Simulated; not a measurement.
**Screening in BaSrYNbO6 (F-43m)**

Aim: the electronic dielectric constant of BaSrYNbO6 (F-43m) by perturbation theory, a sum over states and the RPA step of G0W0.

Main program and level: unnamed code; linear response on PBE, plane waves, PAW.

Most raw output is cut from this account.

**1. The structure**

Symmetry: F-43m, No. 216, cubic system. Conventional cell: a = 8.505 Å, b = 8.505 Å, c = 8.505 Å, α = 90.00°, β = 90.00°, γ = 90.00°. Nearest to Ba lie 12 O at 3.01 Å. Nearest to Sr lie 12 O at 3.01 Å. Y has 6 O at 2.24 Å nearest. Nearest to Nb lie 6 O at 2.02 Å. Nearest to O lie 1 Nb at 2.02 Å and 1 Y at 2.24 Å and 2 Ba at 3.01 Å and 2 Sr at 3.01 Å. Farther neighbours and most contacts between anions are not listed.

As a file:

```cif
data_structure
_symmetry_space_group_name_H-M 'F-43m'
_symmetry_Int_Tables_number 216
_cell_length_a 8.5049
_cell_length_b 8.5049
_cell_length_c 8.5049
_cell_angle_alpha 90.000
_cell_angle_beta 90.000
_cell_angle_gamma 90.000
_cell_volume 615.19
loop_
_atom_site_label
_atom_site_type_symbol
_atom_site_symmetry_multiplicity
_atom_site_Wyckoff_symbol
_atom_site_fract_x
_atom_site_fract_y
_atom_site_fract_z
_atom_site_occupancy
Ba1 Ba 4 d 0.25000 0.25000 0.75000 1
Sr1 Sr 4 c 0.25000 0.25000 0.25000 1
Y1 Y 4 b 0.50000 0.00000 0.00000 1
Nb1 Nb 4 a 0.00000 0.00000 0.00000 1
O1 O 24 f 0.23710 0.00000 0.00000 1
```

The cell and positions are those that the Materials Project relaxed with its own functionals (PBE, PBE+U or r2SCAN), kept fixed. Spin-orbit coupling is left out unless a step names it.

**2. Response to a homogeneous field**

ε∞ sets how strongly the crystal screens. Perturbation theory gives it with local fields and without a sum over empty bands.

This step: dielectric response by perturbation theory, PBE, plane waves, PAW; PAW set soft_1.

File input.yaml:

```yaml
crystal:
  lattice:
    - [0.0, 4.25246443, 4.25246443]
    - [4.25246443, 0.0, 4.25246443]
    - [4.25246443, 4.25246443, 0.0]
  atoms:
    - { symbol: Ba, position: [0.25, 0.25, 0.25] }
    - { symbol: Sr, position: [0.75, 0.75, 0.75] }
    - { symbol: "Y", position: [0.5, 0.5, 0.5] }
    - { symbol: Nb, position: [0.0, 0.0, 0.0] }
    - { symbol: O, position: [0.76289763, 0.23710237, 0.23710237] }
    - { symbol: O, position: [0.23710237, 0.76289763, 0.76289763] }
    - { symbol: O, position: [0.76289763, 0.76289763, 0.23710237] }
    - { symbol: O, position: [0.23710237, 0.23710237, 0.76289763] }
    - { symbol: O, position: [0.23710237, 0.76289763, 0.23710237] }
    - { symbol: O, position: [0.76289763, 0.23710237, 0.76289763] }
kpoints:
  mp_grid: { grid: [4, 4, 4] }
hamiltonian:
  xc: pbe
  pseudopotentials: { kind: paw, paw: { folder: soft_1 } }
scf:
  occupations: { method: fixed }
dielectric: {}
```

The run is started by

```console
dft run input.yaml --threads 2 --pin off --max-ram 92160MiB --backend cuda --events-out ev --progress --plain --runs-dir out --devices 1 --max-vram 13GiB
```

Wall time 44 s (1 × NVIDIA H100 80GB HBM3 (shared by 6 runs) with 2 threads of AMD EPYC 7R13 (Zen 3), shared host); peak memory 1.6 GiB.

This step gave:

```yaml
stated_error_of_eps_infinity: 0.023
```

One over ε∞ averages 0.21, somewhat under the quarter of exact exchange in PBE0.

High-frequency dielectric tensor:

```
4.70 0.00 0.00
0.00 4.70 0.00
0.00 0.00 4.70
```

Born effective charge (e), principal values of the symmetric part by kind of site:

| atom | atoms with these values | low | middle | high | mean |
| --- | --- | --- | --- | --- | --- |
| Ba1 | 1 | 2.73 | 2.73 | 2.73 | 2.73 |
| Sr2 | 1 | 2.61 | 2.61 | 2.61 | 2.61 |
| Y3 | 1 | 4.86 | 4.86 | 4.86 | 4.86 |
| Nb4 | 1 | 6.83 | 6.83 | 6.83 | 6.83 |
| O5 | 6 | -4.77 | -1.96 | -1.79 | -2.84 |

In full for O5:

```
-4.77  0.00  0.00
 0.00 -1.87 -0.09
 0.00 -0.09 -1.87
```

**3. Independent-particle spectrum**

The independent-particle spectrum shows where the oscillator strength lies, before excitons and local fields.

This step: independent-particle optics on PBE, plane waves, PAW; PAW set soft_1.

input.yaml, as its differences from that of step 2:

```diff
@@ -17,3 +17,3 @@
 kpoints:
-  mp_grid: { grid: [4, 4, 4] }
+  mp_grid: { grid: [6, 6, 6] }
 hamiltonian:
@@ -23,2 +23,4 @@
   occupations: { method: fixed }
-dielectric: {}
+  n_extra_bands: 105
+output:
+  optics: { e_range: [0, 25], de: 0.1, sigma: 0.2 }
```

Wall time 39 s (1 × NVIDIA H100 80GB HBM3 (shared by 6 runs) with 2 threads); peak memory 2.1 GiB.

Numbers from this step:

```
ε∞ without local fields (xx, yy, zz)                                   : 4.986, 4.986, 4.986
electrons in the f-sum (xx, yy, zz)                                    : 61.12, 61.12, 61.12
bands in the explicit sum (the static value is completed to all bands) : 145
```

The sum gives ε∞ = 4.99 without local fields.

The ε₂, xx=yy=zz has structure finer than the step of the table below, so its rows give means over 1 eV, whole bins alone (the curve runs from 0 to 25 eV). Peaks (eV: height): 4.6: 6.94, 6.8: 5.66, 9.0: 6.16, 19.2: 2.63, 22.0: 2.31.

Independent particles, no local fields, Gaussian width 0.2 eV. ε₂, xx=yy=zz against photon energy; means over each step:

| photon energy (eV) | ε₂, xx=yy=zz |
| --- | --- |
| 2 | 0 |
| 3 | 0.229 |
| 4 | 3.43 |
| 5 | 4.69 |
| 6 | 3.49 |
| 7 | 5.21 |
| 8 | 4.86 |
| 9 | 5.25 |
| 10 | 3.39 |
| 11 | 1.65 |
| 12 | 0.974 |
| 13 | 0.914 |
| 14 | 0.831 |
| 15 | 1.08 |
| 16 | 1.42 |
| 17 | 2.31 |
| 18 | 2.15 |
| 19 | 2.13 |
| 20 | 1.12 |
| 21 | 1.13 |
| 22 | 2.09 |
| 23 | 1.68 |
| 24 | 1.20 |

The loss function, xx=yy=zz has structure finer than the step of the table below, so its rows give means over 1 eV, whole bins alone (the curve runs from 0 to 25 eV). Peaks (eV: height): 11.8: 1.08, 19.9: 0.891.

Independent particles, no local fields, Gaussian width 0.2 eV. Loss function, xx=yy=zz against photon energy; means over each step:

| photon energy (eV) | loss function, xx=yy=zz |
| --- | --- |
| 2 | 0 |
| 3 | 0.00394 |
| 4 | 0.0404 |
| 5 | 0.141 |
| 6 | 0.0897 |
| 7 | 0.138 |
| 8 | 0.179 |
| 9 | 0.178 |
| 10 | 0.278 |
| 11 | 0.545 |
| 12 | 0.909 |
| 13 | 0.648 |
| 14 | 0.405 |
| 15 | 0.308 |
| 16 | 0.240 |
| 17 | 0.313 |
| 18 | 0.415 |
| 19 | 0.426 |
| 20 | 0.822 |
| 21 | 0.504 |
| 22 | 0.410 |
| 23 | 0.595 |
| 24 | 0.811 |

**4. RPA screening from the G0W0 run**

G0W0 replaces the xc potential by the self-energy, built once from these orbitals. Only a window of levels is corrected, while the sums run over the empty bands that the input names. This step takes PAW set soft_1 files.

This step: G0W0 on PBE, plane waves, PAW; PAW set soft_1.

input.yaml, as its differences from that of step 3:

```diff
@@ -17,3 +17,3 @@
 kpoints:
-  mp_grid: { grid: [6, 6, 6] }
+  mp_grid: { grid: [4, 4, 4] }
 hamiltonian:
@@ -23,4 +23,7 @@
   occupations: { method: fixed }
-  n_extra_bands: 105
-output:
-  optics: { e_range: [0, 25], de: 0.1, sigma: 0.2 }
+gw:
+  n_empty_bands: 843
+  ecut_chi: 180.0
+  qp_bands: [v3, c3]
+  qp_kpoints: band_edges
+  screening: { model: contour_deformation }
```

Elapsed: 84 s, on 1 × NVIDIA H100 80GB HBM3 (shared by 6 runs) with 2 threads; peak memory 2.7 GiB; 2.3 min of CPU time.

Numbers from this step:

| Item | Value |
| --- | --- |
| bands summed | 883 |
| RPA ε∞ on this mesh (eigenvalues) | 4.472, 4.472, 4.472 |
| plane waves in the screening matrix | 869 |
| G0W0 gap on the mesh | 4.437 eV |
| k of the valence top | 0, 0, 0 |
| k of the conduction bottom | 0, 0, 0 |
| starting gap on the mesh | 2.957 eV |
| least direct G0W0 gap on the computed points | 4.437 eV |

The gap on the mesh goes from 2.96 eV to 4.44 eV, a correction of +1.48 eV. Between the two edge states, bare exchange in place of the xc potential would open the gap by 10.61 eV, and correlation takes back 9.13 eV.

Mean over the mesh in bins of 0.25 1/Å. Static inverse dielectric function, diagonal against length of q+G:

| length of q+G (Å⁻¹) | static inverse dielectric function, diagonal |
| --- | --- |
| 0.34 | 0.250 |
| 0.58 | 0.290 |
| 0.79 | 0.333 |
| 1.03 | 0.394 |
| 1.26 | 0.453 |
| 1.50 | 0.513 |
| 1.75 | 0.574 |
| 2.01 | 0.629 |
| 2.26 | 0.679 |
| 2.50 | 0.721 |
| 2.73 | 0.758 |
| 2.99 | 0.791 |
| 3.25 | 0.820 |
| 3.49 | 0.842 |
| 3.75 | 0.863 |
| 4.00 | 0.880 |
| 4.24 | 0.894 |
| 4.50 | 0.908 |
| 4.76 | 0.920 |
| 5.00 | 0.931 |
| 5.25 | 0.940 |
| 5.50 | 0.949 |
| 5.75 | 0.957 |
| 6.01 | 0.963 |
| 6.26 | 0.969 |
| 6.50 | 0.974 |
| 6.75 | 0.979 |

**5. The values together**

Times are wall times on 1 × NVIDIA H100 80GB HBM3 (shared by 6 runs) with 2 threads of AMD EPYC 7R13 (Zen 3), shared host, good to a factor of about two.

| method | mesh | ε∞, low | middle | high | mean | time |
| --- | --- | --- | --- | --- | --- | --- |
| perturbation theory (local fields and xc kernel) | 4×4×4 (response on 64 points) | 4.70 | 4.70 | 4.70 | 4.70 | 44 s |
| sum over states (no local fields) | 6×6×6 | 4.99 | 4.99 | 4.99 | 4.99 | 39 s |
| RPA with local fields, on the GW mesh | 4×4×4 | 4.47 | 4.47 | 4.47 | 4.47 | 84 s |

**6. Outcome**

```
perturbation theory (local fields and xc kernel) : 4.70, 4.70, 4.70
sum over states (no local fields)                : 4.99, 4.99, 4.99
RPA with local fields, on the GW mesh            : 4.47, 4.47, 4.47
```

**Reading.** Mean Born effective charge: Ba1 2.73, Sr2 2.61, Y3 4.86, Nb4 6.83, O5 -2.84 e. Distinct peaks of the ε₂, xx=yy=zz stand at 4.6, 6.8, 9.0, 19.2 and 22.0 eV; the one at 4.6 eV is strongest. Distinct peaks of the loss function, xx=yy=zz stand at 11.8 and 19.9 eV; the one at 11.8 eV is strongest. The sum without local fields gives 4.99 in the mean against 4.70 by perturbation theory; local fields lower ε∞ and the xc kernel gives part of it back, though the sum also carries the error of its own mesh. The RPA values on the 4×4×4 mesh average 0.95 times those of perturbation theory (means 4.47 and 4.70). Without the xc kernel RPA should lie a little lower, as the mean does. PBE usually puts the gap too low, which tends to raise ε∞. Ions are clamped, so the lattice part of the static constant is not in these numbers.

[Paths, hosts, dates, memory and timing lines, banners, echoed tables and standing remarks are left out of the program output.]

[Logs are printed without paths, hosts, clocks, repeated set-up lines and the standing remarks that a program may print on its own settings, such as how far it seeks lower states.]

[Runs of the session that timed out or met a known fault of the program may be left out.]

[Cells called generated may have been cut or substituted from an entry of the Crystallography Open Database or the Materials Project.]

[Hosts, paths, dates, database ids (printed as entryN), source tags and the programs' standing remarks are cut or masked in the printed files.]
